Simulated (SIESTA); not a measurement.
Input and output of a self-consistent single point for MgH2 (Cmm2, 6 atoms in the cell) (SIESTA).

Computed with GGA PBE, numerical atomic orbitals DZP, PseudoDojo PBE standard norm-conserving potentials (rewritten from UPF to PSML) in SIESTA.

```xyz
6
Lattice="4.5336 0.0000 0.0000 0.0000 4.5336 0.0000 0.0000 0.0000 3.0291" Properties=species:S:1:pos:R:3 pbc="T T T"
Mg     0.0000     0.0000     0.0500
Mg     2.2668     2.2668     1.5145
H      1.3782     1.3782     0.0000
H      3.6450     0.8886     1.5145
H      0.8886     3.6450     1.5145
H      3.1554     3.1554     0.0000
```

Reference input (self-consistent single point, DFT, GGA PBE, numerical atomic orbitals DZP, PseudoDojo PBE standard norm-conserving potentials (rewritten from UPF to PSML)): XC.functional = GGA; XC.authors = PBE; potentials = PseudoDojo PBE standard; PAO.BasisSize = DZP; PAO.EnergyShift = 0.01 Ry; MeshCutoff = 350 Ry; kgrid.MonkhorstPack = 6 6 8; OccupationFunction = FD; ElectronicTemperature = 0.01 eV; MaxSCFIterations = 150; SCF.Mixer.Method = Pulay; SCF.Mixer.Weight = 0.2. This run's input differs from it in these lines:

```diff
@@ -32,5 +32,5 @@
 %block kgrid.MonkhorstPack
-    6   0   0  0.0
-    0   6   0  0.0
-    0   0   8  0.0
+    8   0   0  0.0
+    0   8   0  0.0
+    0   0  11  0.0
 %endblock kgrid.MonkhorstPack
```

The program printed (abridged):

```
        iscf     Eharris(eV)        E_KS(eV)     FreeEng(eV)     dDmax    Ef(eV) dHmax(eV)
   scf:    1    -3291.557390    -3294.125011    -3294.125011  1.706295 -5.070228  5.059676
   scf:    2    -3294.672642    -3294.404237    -3294.404237  0.029468 -3.177186  3.819318
   scf:    3    -3294.966092    -3294.727382    -3294.727382  0.108190 -4.423118  0.228584
   scf:    4    -3294.728672    -3294.728060    -3294.728060  0.003984 -4.558834  0.038078
   scf:    5    -3294.728217    -3294.728150    -3294.728150  0.001618 -4.559971  0.002524
   scf:    6    -3294.728152    -3294.728151    -3294.728151  0.000450 -4.559548  0.000320
   scf:    7    -3294.728151    -3294.728151    -3294.728151  0.000033 -4.559376  0.000137
SCF Convergence by DM+H criterion
max |DM_out - DM_in|         :     0.0000331869
max |H_out - H_in|      (eV) :     0.0001365429
SCF cycle converged after 7 iterations

Using DM_out to compute the final energy and forces

siesta: E_KS(eV) =            -3294.7282

siesta: E_KS - E_eggbox =     -3294.7282

siesta: Atomic forces (eV/Ang):
     1    0.000000   -0.000000   -0.198921
     2   -0.000000   -0.000000    0.004538
     3    0.019569    0.019569    0.005198
     4    0.012872   -0.012872    0.108104
     5   -0.012872    0.012872    0.108104
     6   -0.019569   -0.019569    0.005198
   Tot    0.000000   -0.000000    0.032221
   Max    0.198921
   Res    0.060190    sqrt( Sum f_i^2 / 3N )
   Max    0.198921    constrained

   [... lines left out ...]
siesta: FreeEng =     -3294.728151
siesta: Cell volume =         62.256774 Ang**3
siesta:           3.11764395          0.53455020  kBar
   [... lines left out ...]
   5  1.399   1.249   0.118   0.010   0.011   0.010
   6  1.399   1.250   0.116   0.010   0.011   0.010

mulliken: Qtot =       24.000

Mulliken Atomic Populations:
Atom #   charge [q] valence [e]  Species
     1     0.798619    9.201381  Mg
     2     0.796346    9.203654  Mg
     3    -0.398728    1.398728  H
     4    -0.398754    1.398754  H
     5    -0.398754    1.398754  H
     6    -0.398728    1.398728  H
 Total     0.000000
```

The run converged in 7 iterations. Against the reference run the free energy hardly moves (within 1 meV/atom), the pressure stays at 0.31 GPa, the largest force stays at 0.199 eV/Å and the gap on the mesh goes from 3.639 to 3.727 eV.

The starting cell has typed, rounded lattice constants, without a prior relaxation at this level. Its lattice was rescaled by up to half a per cent. One atom was moved a little off its site on purpose. Values carry the incompleteness of an atom-centred basis. Another mesh or the band path of this cell gives a smaller gap, so this value is not converged in the mesh.
